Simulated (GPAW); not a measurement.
How far to go with the plane-wave cutoff: BaF2 (I4mm, 3 atoms in the cell)

```
BaF2
1.0
    0.00000     3.09070     3.09070
    3.09070     0.00000     3.09070
    3.09070     3.09070     0.00000
Ba F
1 2
Direct
  0.00809   0.00809   0.99191
  0.25000   0.25000   0.25000
  0.75000   0.75000   0.75000
```

Method: PBE, GPAW PAW datasets PBE (gpaw-data 1.0.1) (plane waves; GPAW 25.7.0).

Base settings: mode = pw; ecut = 900 eV; xc = PBE; kpts = 3 3 3; mesh shift (steps) = 0 0 0; occupations.name = fermi-dirac; occupations.width = 0.01 eV; nbands = -8; convergence.bands = -6; symmetry.symmorphic = false.

The second cell is the first with its lattice scaled by 0.98.

The mesh stays at the base's, so the ladder's end is converged at best in this setting alone.

Only quantities that move along the ladder and can be compared are tabulated.

The count of work is k-points × plane waves × bands × iterations; it is no time. 

The starting cell has typed, rounded lattice constants, without a prior relaxation at this level. Its lattice was rescaled by up to half a per cent. One atom was moved a little off its site on purpose.

| ecut | free energy less the last step's (meV/atom) | energy of the compressed cell less the first (meV/atom) | pressure (GPa) | largest difference of a force vector from the last step's (eV/Å) | gap on the mesh (eV) | count of work / last |
|---|---|---|---|---|---|---|
| 315 eV | 3881.34 | 14.95 | -113.92 | 0.035 | 6.673 | 0.029 |
| 360 eV | 1720.06 | 14.46 | -59.89 | 0.014 | 6.783 | 0.045 |
| 405 eV | 710.81 | 55.62 | -27.33 | 0.003 | 6.779 | 0.043 |
| 450 eV | 309.78 | 26.25 | -10.76 | 0.002 | 6.879 | 0.071 |
| 495 eV | 154.14 | 36.76 | -2.45 | 0.003 | 6.892 | 0.067 |
| 540 eV | 104.32 | 34.91 | 1.14 | 0.001 | 6.897 | 0.070 |
| 630 eV | 89.75 | 35.20 | 2.63 | 0.001 | 6.898 | 0.089 |
| 720 eV | 79.69 | 35.44 | 2.04 | 0.002 | 6.897 | 0.11 |
| 810 eV | 58.85 | 36.45 | 1.66 | 0.002 | 6.898 | 0.21 |
| 900 eV | 37.70 | 35.17 | 1.71 | 0.004 | 6.899 | 0.21 |
| 990 eV | 21.26 | 35.61 | 1.96 | 0.002 | 6.899 | 0.23 |
| 1080 eV | 10.88 | 35.52 | 2.23 | 0.001 | 6.900 | 0.28 |
| 1215 eV | 3.30 | 35.38 | 2.53 | 0.002 | 6.900 | 0.39 |
| 1350 eV | 0.86 | 35.41 | 2.65 | 0.000 | 6.901 | 0.60 |
| 1575 eV | 0.05 | 35.42 | 2.74 | 0.001 | 6.899 | 0.35 |
| 1800 eV | 0.01 | 35.42 | 2.73 | 0.001 | 6.900 | 0.79 |
| 2160 eV | 0.00 | 35.44 | 2.72 | 0.000 | 6.900 | 1.0 |

Coarsest ecut that holds the free energy within 1 meV/atom of the last step, with all finer ones: 1350 eV; the step before is off by 3.3 meV/atom.

Coarsest ecut that holds the energy of the compressed cell less the first within 0.2 meV/atom of the last step, with all finer ones: 990 eV, at 0.23 of the last step's count of work; the step before is off by 0.27 meV/atom.

Coarsest ecut that holds the forces within 0.005 eV/Å of the last step, with all finer ones: 405 eV, at 0.043 of the last step's count of work; the step before is off by 0.014 eV/Å.

The energy difference between the two cells stays within 1 meV/atom of the last step's from 900 eV on, the total only from 1350 eV on: much of the error is common to both cells and cancels.

Two neighbours can agree and both be off: 315 eV and 360 eV differ by 0.49 meV/atom in the energy of the compressed cell less the first, yet lie about 21 meV/atom from the last step.

At the lowest cutoff the pressure lies 117 GPa under the last step's, the usual sign of Pulay stress in an incomplete plane-wave basis.
